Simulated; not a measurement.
# (NaBr)2(CaSe)1 [001] superlattice, started as rocksalt type: from the cell to its phonons

Task: relax (NaBr)2(CaSe)1 [001] superlattice, started as rocksalt type, then find its harmonic phonons.

Program: an electronic-structure code. Level of theory: DFT PBEsol, scalar-relativistic, plane waves, PAW. Results are calculated unless marked as measured.

The structure was built from a prototype and need not be the compound's stable phase.

**1. Starting point**

It takes space group I4/mmm (No. 139, tetragonal). The conventional cell has a = 4.210 Å, b = 4.210 Å, c = 17.860 Å, α = 90.00°, β = 90.00°, γ = 90.00°. Nearest to Br lie 5 Na at 2.98 Å and 1 Ca at 2.98 Å. Ca has 2 Br at 2.98 Å and 4 Se at 2.98 Å nearest. Nearest to Na lie 1 Se at 2.98 Å and 5 Br at 2.98 Å. Nearest to Se lie 2 Na at 2.98 Å and 4 Ca at 2.98 Å. Farther neighbours and most contacts between anions are not listed.

**2. Relaxation**

Harmonic phonons are second derivatives at a point where the forces vanish, and they are wanted at zero stress, so atoms and cell are relaxed first.

File input.yaml:

```yaml
crystal:
  lattice:
    - [2.97667, 2.97667, 0.0]
    - [-2.97667, 2.97667, 0.0]
    - [2.97667, 0.0, 8.93]
  atoms:
    - { symbol: Br, position: [0.5, 0.5, 0.0] }
    - { symbol: Br, position: [0.833333, 0.166667, 0.333333] }
    - { symbol: Ca, position: [0.666667, 0.333333, 0.666667] }
    - { symbol: Na, position: [0.0, 0.0, 0.0] }
    - { symbol: Na, position: [0.333333, 0.666667, 0.333333] }
    - { symbol: Se, position: [0.166667, 0.833333, 0.666667] }
kpoints:
  mp_grid: { grid: [6, 6, 6] }
hamiltonian:
  xc: pbesol
scf:
  occupations: { method: gaussian, width: 0.02 }
output:
  forces: true
  stress: true
  eigenvalues: true
relax:
  adjacent_minimum: "off"
  f_tol: 0.005
  max_steps: 80
  cell: { stress_tol: 0.05 }
```

Launch:

```
$ dft run input.yaml --threads 8 --pin off --max-ram 14336MiB --backend cpu --events-out ev --progress --plain --runs-dir out
```

Numbers of over 12 decimals in the logs are rounded to 6 here.

What it wrote:

```text
Warning: the atoms were moved onto the symmetric positions of the space group found under crystal.symmetry.tolerance 1.0e-5 (fractional; no operation is sought that the atoms, as they stand in a round, miss by more than twice it, and no atom is moved by as much as it), and the run uses the moved positions. Before a round's move an operation carried an atom to 8.42e-6 Å from where it should land, the largest such dist [...]
Engine: dft, x86_64-unknown-linux-gnu
Pseudopotentials: kind: paw
Pseudopotential: Br, paw, valence charge 7, recommended cutoff 420 eV (normal), Br.paw
Pseudopotential: Ca, paw, valence charge 10, recommended cutoff 420 eV (normal), Ca.paw
Pseudopotential: Na, paw, valence charge 9, recommended cutoff 420 eV (normal), Na.paw
Pseudopotential: Se, paw, valence charge 16, recommended cutoff 420 eV (normal), Se.paw
Functional definition: PBEsol
  exchange = pbesol_x
  correlation = pbesol_c
Crystal: 6 atoms, lattice volume = 158.250 Å³
Basis set: ecut = 420 eV, 3025 PW (Γ), exchange–correlation on 60×60×128 points (8 copies of the dense FFT grid, shifted against one another)
Bands: 35, of which v1, the nominal top of the filled ones, is band 29 counted from 1 (28 counted from 0)
Symmetry: 16 space group operations
Space group: I4/mmm (ITA 139), of the structure as read, at distance tolerance 5.4e-5 Å
k-points: 30 of 216
Non-local potential: Br, projectors of the file, l = 0: 2, l = 1: 2, l = 2: 2
Non-local potential: Ca, projectors of the file, l = 0: 3, l = 1: 2, l = 2: 2
Non-local potential: Na, projectors of the file, l = 0: 3, l = 1: 2, l = 2: 1
Non-local potential: Se, projectors of the file, l = 0: 2, l = 1: 2, l = 2: 3, l = 3: 1
PAW form: soft (Blöchl's): semilocal exchange-correlation on the pseudo side does not see the compensation charge
PAW frozen core: Br, regenerated for the run's functional, and the local potential with it (the file was generated under x = pbe(κ = 0.804, μ = 0.219515), c = pbe(β = 0.066725))
PAW frozen core: Ca, regenerated for the run's functional, and the local potential with it (the file was generated under x = pbe(κ = 0.804, μ = 0.219515), c = pbe(β = 0.066725))
PAW frozen core: Na, regenerated for the run's functional, and the local potential with it (the file was generated under x = pbe(κ = 0.804, μ = 0.219515), c = pbe(β = 0.066725))
PAW frozen core: Se, regenerated for the run's functional, and the local potential with it (the file was generated under x = pbe(κ = 0.804, μ = 0.219515), c = pbe(β = 0.066725))
PAW one-centre angular grid: Br, 110 points (default); XC on 64 Gauss nodes
PAW one-centre angular grid: Ca, 110 points (default); XC on 64 Gauss nodes
PAW one-centre angular grid: Na, 110 points (default); XC on 64 Gauss nodes
PAW one-centre angular grid: Se, 590 points (default); XC on 64 Gauss nodes
Initial density: superposition of atomic densities (neutral atoms: chi_scale 0, normalization atom), corrected by the library's trained network
Initial wavefunctions: pseudopotential atomic-orbital guess
Functional: x = pbesol(κ = 0.804, μ = 0.123457), c = pbesol(β = 0.046)
SCF iter   1: F=—  HF=-15652.744194 eV  |F-HF|=—  |Δ(HF+E_count)|=         —  Δρ=2.55e-3  dr2=1.26e-2  ethr=1.77e-3  ⟨swp⟩=9.8  Hψ=5691  notcnv=0
preconditioner: auto → Resta (q_TF=auto, 2.308 Å⁻¹)  ε∞=3.8  [insulator: Δε(μ)=2.557 eV  Ē_g=7.851 eV  σ=0.020 eV  W_gap=1.00  n_scr=42 (ndim 8)  ℏωp=13.2 eV  f_vac=0.014  D(μ)=0.00/eV (n_scr^D=0)  ε∞_Penn≈3.8]
SCF iter   2: F=—  HF=-15652.740103 eV  |F-HF|=—  |Δ(HF+E_count)|=   4.09e-3  Δρ=1.21e-3  dr2=4.60e-3  ethr=2.17e-5  ⟨swp⟩=2.4  Hψ=2053  notcnv=0  defer=45
SCF iter   3: F=—  HF=-15652.739286 eV  |F-HF|=—  |Δ(HF+E_count)|=   8.17e-4  Δρ=3.86e-4  dr2=2.78e-4  ethr=7.93e-6  ⟨swp⟩=2.1  Hψ=1437  notcnv=0  defer=45
SCF iter   4: F=—  HF=-15652.739303 eV  |F-HF|=—  |Δ(HF+E_count)|=   1.63e-5  Δρ=1.34e-4  dr2=4.27e-5  ethr=4.79e-7  ⟨swp⟩=2.0  Hψ=1424  notcnv=0  defer=45
SCF iter   5: F=—  HF=-15652.739237 eV  |F-HF|=—  |Δ(HF+E_count)|=   6.61e-5  Δρ=4.06e-5  dr2=4.24e-6  ethr=7.35e-8  ⟨swp⟩=2.0  Hψ=1835  notcnv=0  defer=45
SCF iter   6: F=—  HF=-15652.739235 eV  |F-HF|=—  |Δ(HF+E_count)|=   2.05e-6  Δρ=1.89e-5  dr2=5.19e-7  ethr=7.31e-9  ⟨swp⟩=2.0  Hψ=1818  notcnv=0  defer=46
SCF iter   7: F=-15652.739235 eV  HF=-15652.739235 eV  |F-HF|=8.52e-9  |Δ(HF+E_count)|=   3.50e-7  Δρ=3.39e-6  dr2=2.53e-8  ethr=1.72e-10  ⟨swp⟩=9.9  Hψ=4636  notcnv=0
SCF 1 converged in 7 iterations: F = -15652.739235 eV  dr2 = 2.53e-8
  greatest PAW one-centre occupation: 1.000 electrons in one spin orbital (limit 2), on the Se atom at site 5 (counted from 0), in its partial waves of l = 2
relax step   1: F+E_penalty+E_count = -15652.73923500 eV  Δ(F+E_penalty+E_count) = +0.000e0 eV  max|allowed force component| = 1.621e-1 eV/Å  Δτ_max = 0.0000 Å  P = -0.934 GPa  Ω = 158.250 Å³  (7 SCF iters, dr2 threshold 1.00e-7 eV, accepted)
Crystal: 6 atoms, lattice volume = 153.665 Å³
Basis set: ecut = 420 eV, 3001 PW (Γ), exchange–correlation on 60×60×128 points (8 copies of the dense FFT grid, shifted against one another)
Initial density: handed on by an earlier stage of this run
Initial wavefunctions: those handed on with the density
iter 1 solved again at ethr=9.74e-5 eV; its pass at ethr=3.10e-3 eV (dr2=5.65e-2 eV) is discarded
SCF iter   1: F=—  HF=-15652.789451 eV  |F-HF|=—  |Δ(HF+E_count)|=         —  Δρ=5.00e-3  dr2=5.71e-2  ethr=9.74e-5  ⟨swp⟩=1.8  Hψ=5209  notcnv=0
preconditioner: auto → Resta (q_TF=auto, 2.319 Å⁻¹)  ε∞=3.3  [insulator: Δε(μ)=2.759 eV  Ē_g=9.752 eV  σ=0.020 eV  W_gap=1.00  n_scr=34 (ndim 8)  ℏωp=14.7 eV  f_vac=0.007  D(μ)=0.00/eV (n_scr^D=0)  ε∞_Penn≈3.3]
SCF iter   2: F=—  HF=-15652.773428 eV  |F-HF|=—  |Δ(HF+E_count)|=   1.60e-2  Δρ=2.45e-3  dr2=1.03e-2  ethr=9.74e-5  ⟨swp⟩=2.6  Hψ=1524  notcnv=0
SCF iter   3: F=—  HF=-15652.769702 eV  |F-HF|=—  |Δ(HF+E_count)|=   3.73e-3  Δρ=3.63e-4  dr2=2.46e-4  ethr=1.78e-5  ⟨swp⟩=2.9  Hψ=1903  notcnv=0
SCF iter   4: F=—  HF=-15652.769686 eV  |F-HF|=—  |Δ(HF+E_count)|=   1.58e-5  Δρ=7.49e-5  dr2=1.23e-5  ethr=4.24e-7  ⟨swp⟩=2.0  Hψ=1640  notcnv=0
SCF iter   5: F=—  HF=-15652.769686 eV  |F-HF|=—  |Δ(HF+E_count)|=   4.61e-7  Δρ=3.28e-5  dr2=2.19e-6  ethr=2.12e-8  ⟨swp⟩=2.0  Hψ=1857  notcnv=0
SCF iter   6: F=-15652.769685 eV  HF=-15652.769685 eV  |F-HF|=1.00e-7  |Δ(HF+E_count)|=   1.67e-6  Δρ=9.48e-6  dr2=1.20e-7  ethr=1.03e-9  ⟨swp⟩=7.4  Hψ=4622  notcnv=0
SCF 2 converged in 6 iterations: F = -15652.769685 eV  dr2 = 1.20e-7
relax step   2: F+E_penalty+E_count = -15652.76968492 eV  Δ(F+E_penalty+E_count) = -3.045e-2 eV  max|allowed force component| = 5.725e-2 eV/Å  Δτ_max = 0.0640 Å  P = -0.097 GPa  Ω = 153.665 Å³  energy of the carried Pulay correction = +2.527e-4 eV  (6 SCF iters, dr2 threshold 6.00e-7 eV, accepted)
Crystal: 6 atoms, lattice volume = 153.152 Å³
iter 1 solved again at ethr=6.28e-7 eV; its pass at ethr=3.10e-3 eV (dr2=3.64e-4 eV) is discarded
SCF iter   1: F=—  HF=-15652.771115 eV  |F-HF|=—  |Δ(HF+E_count)|=         —  Δρ=4.57e-4  dr2=3.40e-4  ethr=6.28e-7  ⟨swp⟩=3.0  Hψ=5280  notcnv=0
preconditioner: auto → Resta (q_TF=auto, 2.321 Å⁻¹)  ε∞=3.2  [insulator: Δε(μ)=2.754 eV  Ē_g=9.861 eV  σ=0.020 eV  W_gap=1.00  n_scr=34 (ndim 8)  ℏωp=14.7 eV  f_vac=0.007  D(μ)=0.00/eV (n_scr^D=0)  ε∞_Penn≈3.2]
SCF iter   2: F=—  HF=-15652.771024 eV  |F-HF|=—  |Δ(HF+E_count)|=   9.06e-5  Δρ=2.41e-4  dr2=1.02e-4  ethr=5.86e-7  ⟨swp⟩=1.8  Hψ=1216  notcnv=0
SCF iter   3: F=—  HF=-15652.771045 eV  |F-HF|=—  |Δ(HF+E_count)|=   2.13e-5  Δρ=3.21e-5  dr2=2.63e-6  ethr=1.76e-7  ⟨swp⟩=2.0  Hψ=1666  notcnv=0
SCF iter   4: F=—  HF=-15652.771045 eV  |F-HF|=—  |Δ(HF+E_count)|=   4.61e-7  Δρ=1.21e-5  dr2=2.48e-7  ethr=4.54e-9  ⟨swp⟩=2.0  Hψ=1860  notcnv=0
SCF iter   5: F=-15652.771045 eV  HF=-15652.771045 eV  |F-HF|=9.90e-9  |Δ(HF+E_count)|=   1.25e-8  Δρ=4.85e-6  dr2=3.40e-8  ethr=3.53e-10  ⟨swp⟩=6.2  Hψ=4429  notcnv=0
SCF 3 converged in 5 iterations: F = -15652.771045 eV  dr2 = 3.40e-8
relax step   3: F+E_penalty+E_count = -15652.77104477 eV  Δ(F+E_penalty+E_count) = -1.360e-3 eV  max|allowed force component| = 4.183e-3 eV/Å  Δτ_max = 0.0174 Å  P = +0.063 GPa  Ω = 153.152 Å³  energy of the carried Pulay correction = +2.814e-4 eV  (5 SCF iters, dr2 threshold 2.05e-7 eV, accepted)
[...]
relax step   4: F+E_penalty+E_count = -15652.77116291 eV  Δ(F+E_penalty+E_count) = -1.181e-4 eV  max|allowed force component| = 1.349e-3 eV/Å  Δτ_max = 0.0022 Å  P = +0.015 GPa  Ω = 153.411 Å³  energy of the carried Pulay correction = +2.669e-4 eV  (4 SCF iters, dr2 threshold 4.68e-8 eV, accepted)
[...]
relax step   5: F+E_penalty+E_count = -15652.77118220 eV  Δ(F+E_penalty+E_count) = -1.929e-5 eV  max|allowed force component| = 7.595e-4 eV/Å  Δτ_max = 0.0012 Å  P = -0.002 GPa  Ω = 153.513 Å³  energy of the carried Pulay correction = +2.612e-4 eV  (4 SCF iters, dr2 threshold 7.42e-9 eV, accepted)
Initial wavefunctions: pseudopotential atomic-orbital guess (no wavefunctions were taken with the density)
iter 1 solved again at ethr=7.96e-7 eV; its pass at ethr=3.10e-3 eV (dr2=4.62e-4 eV) is discarded
SCF iter   1: F=—  HF=-15652.770846 eV  |F-HF|=—  |Δ(HF+E_count)|=         —  Δρ=1.81e-5  dr2=8.15e-8  ethr=7.96e-7  ⟨swp⟩=3.1  Hψ=8098  notcnv=0
eigensolver tolerance schedule: the retry pair's looser diagonalisation over-reported the residual by 5666.80 of it (diagonalisation noise at an unbounded share of the residual, at the tolerance the schedule requests for it); recorded, not acted on — ethr = c·dr2/N_el stays at c = 1.0e-1
preconditioner: auto → Resta (q_TF=auto, 2.320 Å⁻¹)  ε∞=3.2  [insulator: Δε(μ)=2.737 eV  Ē_g=9.863 eV  σ=0.020 eV  W_gap=1.00  n_scr=34 (ndim 8)  ℏωp=14.7 eV  f_vac=0.007  D(μ)=0.00/eV (n_scr^D=0)  ε∞_Penn≈3.2]
SCF iter   2: F=—  HF=-15652.770898 eV  |F-HF|=—  |Δ(HF+E_count)|=   5.23e-5  Δρ=9.35e-6  dr2=2.49e-8  ethr=1.41e-10  ⟨swp⟩=3.8  Hψ=2407  notcnv=0
SCF iter   3: F=—  HF=-15652.770898 eV  |F-HF|=—  |Δ(HF+E_count)|=   6.67e-8  Δρ=3.32e-6  dr2=3.32e-9  ethr=4.30e-11  ⟨swp⟩=2.0  Hψ=1348  notcnv=0
SCF iter   4: F=—  HF=-15652.770898 eV  |F-HF|=—  |Δ(HF+E_count)|=   9.37e-9  Δρ=3.10e-7  dr2=1.26e-10  ethr=5.73e-12  ⟨swp⟩=2.0  Hψ=1860  notcnv=0
SCF iter   5: F=-15652.770898 eV  HF=-15652.770898 eV  |F-HF|=2.00e-11  |Δ(HF+E_count)|=  3.46e-11  Δρ=1.20e-7  dr2=3.08e-11  ethr=1.00e-12  ⟨swp⟩=4.9  Hψ=3957  notcnv=0
SCF 6 converged in 5 iterations: F = -15652.770898 eV  dr2 = 3.08e-11
relax step   6: F+E_penalty+E_count = -15652.77089846 eV  Δ(F+E_penalty+E_count) = +2.837e-4 eV  max|allowed force component| = 7.698e-4 eV/Å  Δτ_max = 0.0000 Å  P = -0.000 GPa  Ω = 153.513 Å³  stress off target by 1.09e-2 GPa  SCF on the basis re-selected at this cell (its energy is not comparable with the rows above)  (5 SCF iters)
basis re-selected at this cell: Δ(F+E_penalty+E_count) = +2.837e-4 eV, ΔP = +0.001 GPa vs the last step (what re-selecting the basis moved, of the pressure what is left beyond the Pulay correction that the steps carried, after the strain that the cell walked since its last selection, with what the two solves' SCF thresholds leave and, on support functions, any second-order correction that the steps lacked; it is no m [...]
SCF converged after 5 iterations
Free energy (F): -15652.770898 eV
Harris-Foulkes:  -15652.770898 eV  (|F-HF|=2.00e-11)
Internal energy: -15652.770898 eV  (E = F + TS)
E sigma→0 (E₀):  -15652.770898 eV
Fermi energy:    5.838285 eV
--- Per-component energies (eV) ---
  E_band       = -993.305248
  E_kinetic    = 908.641075
  E_local      = -6833.097663  (includes V_loc(G=0)·N_el)
  E_nonlocal   = -155.981579
  E_hartree    = 2806.843296
  E_xc         = -842.168620
  E_vxc        = -579.501847  (∫ρ·V_xc dr)
  E_paw        = -7616.502165  (= ΣΔE_a)
  E_vpaw       = 52.948612  (= ΣTr[D̂ρ^β])
  E_aug_tail   = -0.000611  (compensation charges beyond the density's cutoff)
  E_ewald      = -3921.925805
  E_core_change = 1.421173  (= ΣΔE_core)
  E_smearing   = -0.000000  (= −TS)
  E_closure    = -0.000000  (closes the sum)
  Σ components = -15652.770898   (vs F -15652.770898, Δ=0.00e0)
--- Forces (eV/Å), atoms counted from 1 ---
  atom   1  Br     0.00000000     0.00000000     0.00026068
  atom   2  Br     0.00000000     0.00000000    -0.00026068
  atom   3  Ca     0.00000000     0.00000000     0.00000000
  atom   4  Na    -0.00000000     0.00000000     0.00076979
  atom   5  Na    -0.00000000     0.00000000    -0.00076979
  atom   6  Se    -0.00000000    -0.00000000     0.00000000
  max |Σ_I F_I| component: 8.47e-22 eV/Å
--- Stress (GPa, compression-positive) ---
       -0.005772       0.000000       0.000000
        0.000000      -0.005772       0.000000
        0.000000       0.000000       0.010856
  P = ⅓ Tr σ = -0.0002 GPa (-0.002 kbar)
--- Band table (eV; the first three rows and the last of 30) ---
  k-point 0: bands = [... 25 lower, 2.5359, 3.8212, 4.4698, 4.4698, 7.2066, 7.2609, 9.2499, 9.3111, ... 2 higher]
  k-point 1: bands = [... 25 lower, 2.5369, 3.7087, 4.4657, 4.4657, 7.2579, 7.4159, 9.2176, 9.2500, ... 2 higher]
  k-point 2: bands = [... 25 lower, 2.5390, 3.4917, 4.4575, 4.4575, 7.2519, 7.9270, 8.9383, 9.2502, ... 2 higher]
  k-point 29: bands = [... 25 lower, 1.9417, 3.1267, 3.1749, 3.8349, 7.8882, 8.0520, 9.2643, 9.6871, ... 2 higher]
--- Relaxed structure (5 steps of the walk, 5 accepted, 1 SCFs on fresh bases) ---
  F+E_penalty+E_count = -15652.77089846 eV   max|allowed force component| = 7.698e-4 eV/Å   (the final SCF, on the basis selected at the relaxed cell)
  cell:  # Å, volume = 153.5128 Å³
    - [2.934288, 2.934288, 0.0]
    - [-2.934288, 2.934288, 0.0]
    - [2.934288, 0, 8.914754]
  atoms:
    - { symbol: Br, position: [0.498530, 0.501470, 0.0029399] }
    - { symbol: Br, position: [0.834803, 0.165197, 0.330393] }
    - { symbol: Ca, position: [0.666667, 0.333333, 0.666667] }
    - { symbol: Na, position: [0.00406421, -0.00406421, -0.00812843] }
    - { symbol: Na, position: [0.329269, 0.670731, 0.341462] }
    - { symbol: Se, position: [0.166667, 0.833333, 0.666667] }
```

The job ended after 6.2 s (8 threads of AMD EPYC 7R13 (Zen 3), shared host; peak memory 0.74 GiB).

The steps of the relaxation:

| step | energy less that of the first step (eV) | largest force component (eV/Å) | pressure (GPa) | volume (Å³) |
| --- | --- | --- | --- | --- |
| 1 | 0.0000 | 0.1621 | -0.93 | 158.25 |
| 2 | -0.0305 | 0.0572 | -0.10 | 153.67 |
| 3 | -0.0318 | 0.0042 | 0.06 | 153.15 |
| 4 | -0.0319 | 0.0013 | 0.02 | 153.41 |
| 5 | -0.0319 | 0.0008 | 0.00 | 153.51 |
| 6* | -0.0317 | 0.0008 | 0.00 | 153.51 |

Relaxation steps marked * repeat the geometry before them on a plane-wave basis chosen anew for their cell, so energy and pressure can jump there.

The run keeps the 16 symmetry operations that it works with, so distortions that break them were not tested.

| conventional cell, symmetrised | before | after | change |
| --- | --- | --- | --- |
| a (Å) | 4.210 | 4.150 | -1.4 % |
| b (Å) | 4.210 | 4.150 | -1.4 % |
| c (Å) | 17.860 | 17.830 | -0.2 % |
| volume (Å³/atom) | 26.37 | 25.59 | -3.0 % |

The atoms that moved most (Å, as changes of fractional coordinates times the final cell):

| atom | dx | dy | dz | length |
| --- | --- | --- | --- | --- |
| Na5 | 0.000 | 0.000 | 0.072 | 0.072 |
| Na4 | 0.000 | 0.000 | -0.072 | 0.072 |
| Br1 | 0.000 | 0.000 | 0.026 | 0.026 |
| Br2 | 0.000 | 0.000 | -0.026 | 0.026 |

The relaxed structure:

```xyz
6
Lattice="2.9343 2.9343 0.0000 -2.9343 2.9343 0.0000 2.9343 0.0000 8.9148" Properties=species:S:1:pos:R:3 pbc="T T T"
Br    0.0000    2.9343    0.0262
Br    2.9343    2.9343    2.9454
Ca    2.9343    2.9343    5.9432
Na    0.0000    0.0000   -0.0725
Na    0.0000    2.9343    3.0440
Se    0.0000    2.9343    5.9432
```

This step gave:

* pressure: -2.29e-4 GPa
* gap on the k-mesh: 2.737 eV
* volume per atom: 25.59 Å³
* direct gap on mesh: 2.737 eV

In this step the volume went from 26.37 to 25.59 Å³/atom.

(Continued in part 2 of 3.)

[Logs are printed without paths, hosts, clocks, repeated set-up lines and the standing remarks that a program may print on its own settings, such as how far it seeks lower states.]

[Hosts, paths, dates, database ids (printed as entryN), source tags and the programs' standing remarks are cut or masked in the printed files.]
